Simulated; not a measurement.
# Ba2Ge (model cell, started as cuprite): a soft mode frozen in, part 3 of 3

Which phase does Ba2Ge (model cell, started as cuprite) fall into along its unstable mode, and how much energy does it gain?

DFT PBEsol, scalar-relativistic, plane waves, PAW.

So far. Step 4 (The mode frozen in, largest atomic shift 0.6 Å): The run ends at a pressure of -0.88 GPa, with forces up to 0.21 eV/Å. Step 5 (Energy along the mode, all amplitudes (two of the runs …): The lowest of the steps tried is the last one, at 0.6 Å, 70.0 meV/atom below the parent; the bottom of the well need not coincide with a step. The relaxed cell has a = 7.855 Å (conventional setting).

The structure was built from a prototype and need not be the compound's stable phase.

### 7. The new phase in its own primitive cell (continued)

Little changed from the start: no atom moved by 0.005 Å and no cell edge by 0.1 %.

This step gave:

* pressure: -0.002567 GPa

The forces vanish by symmetry and the pressure is -0.003 GPa, within the tolerances set. The cell now holds 40.39 Å³/atom.

### 8. Modes of the new phase, k-mesh 10×10×10

A relaxed structure may still be a saddle point, so its zone-centre modes are computed. No field response is asked, since the mesh shows no gap.

File input.yaml:

```yaml
crystal:
  lattice:
    - [0.0, 3.9275510442, 3.9275510442]
    - [3.9275510442, 0.0, 3.9275510442]
    - [3.9275510442, 3.9275510442, 0.0]
  atoms:
    - { symbol: Ge, position: [0.0, 0.0, 0.0] }
    - { symbol: Ba, position: [0.25, 0.25, 0.25] }
    - { symbol: Ba, position: [0.75, 0.75, 0.75] }
kpoints:
  mp_grid: { grid: [10, 10, 10] }
hamiltonian:
  xc: pbesol
scf:
  occupations: { method: methfessel_paxton, width: 0.2 }
output:
  eigenvalues: true
phonons:
  method: dfpt
```

The run is started by

```bash
$ dft run input.yaml --threads 8 --pin off --max-ram 14336MiB --backend cpu --events-out ev --progress --plain --runs-dir out
```

Numbers of over 12 decimals in the logs are rounded to 6 here.

The program printed:

```text
zone centre: on kpoints.mp_grid the ground state, and the responses unless they are solved on pairs of k-points, stand on 102 of the mesh's 1000 k-points, reduced under 8 symmetry operations, with k and −k counted as one. Each operation leaves every solved displacement unchanged or reverses it
[...]
Crystal: 3 atoms, lattice volume = 121.170 Å³
Basis set: ecut = 420 eV, 2421 PW (Γ), exchange–correlation on 80×80×80 points (8 copies of the dense FFT grid, shifted against one another)
Bands: 21, of which v1, the nominal top of the filled ones, is band 17 counted from 1 (16 counted from 0)
Symmetry: 48 space group operations
k-points: 102 of 1000 (irreducible under 8 space group operations, time reversal used)
[...]
SCF iter   1: F=—  HF=-15980.149131 eV  |F-HF|=—  |Δ(HF+E_count)|=         —  Δρ=1.93e-3  dr2=7.24e-3  ethr=1.77e-3  ⟨swp⟩=6.3  Hψ=10797  notcnv=0
[...]
SCF iter  10: F=-15980.148963 eV  HF=-15980.148963 eV  |F-HF|=0.00e0  |Δ(HF+E_count)|=  1.27e-10  S|Δr|=    0.00e0  Δρ=5.88e-8  dr2=4.71e-12  ethr=1.00e-12  ⟨swp⟩=5.0  Hψ=12039  notcnv=0
SCF 1 converged in 10 iterations: F = -15980.148963 eV  dr2 = 4.71e-12
[...]
DFPT response loops at Γ: preconditioner auto → Kerker (q_TF=auto, 2.208 Å⁻¹) (partly filled bands, converged f_vac=0.009); β = 1.00, the filter's whole step (`scf.mixing.beta` (0.50) is not read by the response loops under this deck's `scf.mixing.preconditioner`; to damp them name `kerker` or `kerker_dos`, under which they read `scf.mixing.beta`, and type it under 1.00, their step now; both keys bind the ground state too); Broyden in place of MSR1
SCF converged after 10 iterations
[...]
Free energy (F): -15980.148963 eV
[...]
Internal energy: -15980.160115 eV  (E = F + TS)
E sigma→0 (E₀):  -15980.151751 eV
Entropy (-TS):   0.011152 eV (3.717 meV/atom)
Fermi energy:    7.543290 eV
[...]
--- Band table (eV; the first three rows and the last of 102) ---
  k-point 0: bands = [... 13 lower, 0.2620, 6.0631, 6.0631, 6.0631, 7.7371, 7.9321, 7.9321, 12.0633]
  k-point 1: bands = [... 13 lower, 0.3112, 5.9757, 6.1225, 6.1225, 8.0094, 8.0094, 8.0609, 11.4228]
  k-point 2: bands = [... 13 lower, 0.4360, 5.8946, 6.2909, 6.2909, 8.2341, 8.2341, 8.8127, 10.5674]
  k-point 101: bands = [... 13 lower, 0.8026, 6.2288, 6.7686, 7.2708, 7.8574, 9.1167, 9.1220, 10.1828]
--- Phonons (Γ-DFPT): 2 representative perturbations + reference, on 102 of 1000 k-points (Σ response iterations 6) ---
  k mesh reduced under 8 symmetry operations, with k and −k counted as one. Each operation leaves every solved displacement unchanged or reverses it
  ASR residual: 1.650e-5 → 0.000e0 eV/Å²; symmetrization residual: 6.032e-6 eV/Å²
  ASR residual per site (eV/Å²): 1.65e-5 9.07e-6 9.07e-6
  Γ frequencies (cm⁻¹): 0.00 0.00 0.00 73.00 73.00 73.00 110.34 110.34 110.34
  non-analytic LO–TO correction: not included (Born effective charges unavailable; polar crystals: no LO–TO splitting at Γ)
```

Wall time 10 s (8 threads of Arm Neoverse V2, shared host); peak memory 1.4 GiB.

This step gave:

| Property | Result |
| --- | --- |
| sum-rule residual before enforcement | 1.65e-5 eV/Å² |
| highest optical mode at the zone centre (no LO-TO term) | 110.3 cm⁻¹ |
| lowest optical zone-centre mode | 73 cm⁻¹ |

Patterns of degenerate modes are one choice out of their space. Modes at Γ, with each element's share of the kinetic energy:

```csv
mode,frequency (cm⁻¹),symmetry,Ge %,Ba %
1,0.0,acoustic,21,79
2,0.0,acoustic,21,79
3,0.0,acoustic,21,79
4,73.0,T2g,0,100
5,73.0,T2g,0,100
6,73.0,T2g,0,100
7,110.3,T1u,79,21
8,110.3,T1u,79,21
9,110.3,T1u,79,21
```

Displacements in mode 5 (73.0 cm⁻¹), the largest set to 1:
```
Ge1  0.00  0.00  0.00
Ba2  0.00  0.45  1.00
Ba3  0.00 -0.45 -1.00
```

Displacements in mode 7 (110.3 cm⁻¹), the largest set to 1:
```
Ge1  1.00  0.00  0.00
Ba2 -0.26  0.00  0.00
Ba3 -0.26  0.00  0.00
```

Before it was imposed, the acoustic sum rule was missed by 1.7e-5 eV/Å². Small misses are needed for a sound result but don't prove that mesh and cutoff are converged. The lowest optical mode is real, 73.0 cm⁻¹.

### 9. Outcome

- unstable mode of the parent: q = (-0.5, -0.5, -0.5), 41i cm⁻¹
- depth at the lowest point sampled: 70.0 meV/atom
- largest atomic shift at that point: 0.6 Å
- space group reached (within 0.01 Å): Fm-3m
- energy gained over the parent (first relaxation, on the mesh of the frozen mode): 607 meV/atom
- volume per atom, phase reached: 40.4 Å³
- lowest optical zone-centre mode, phase reached: 73.0 cm⁻¹
- highest optical mode at the zone centre (no LO-TO term), phase reached: 110 cm⁻¹

**Reading.** Along this mode the structure falls into Fm-3m, 607 meV/atom below the parent. At the parent's cell the well is 69.95 meV/atom deep on the steps tried, with its lowest point at a shift of 0.6 Å. That is the last step tried, so the steps alone don't bracket the bottom of the well. Relaxing atoms and cell changes the gain by +536.72 meV/atom against the lowest step (energies at zero smearing). Most of the total comes from this relaxation. The new phase has no imaginary mode at the zone centre of its cell; other wavevectors were not checked. Of the 6 patterns followed to their end from this parent, this one reaches the lowest energy. Each path keeps the symmetry of its pattern, so a lower phase may lie along a pattern not tried. With no gap, or one that is small against the smearing, the frequencies hang on the k mesh and the smearing, most of all near Kohn anomalies. Spin-orbit coupling is left out, which can matter for the heavy elements here. The starting cell was built on a prototype and not taken from a measurement, so the phase need not exist.

[Logs are printed without paths, hosts, clocks, repeated set-up lines and the standing remarks that a program may print on its own settings, such as how far it seeks lower states.]

[Hosts, paths, dates, database ids (printed as entryN), source tags and the programs' standing remarks are cut or masked in the printed files.]
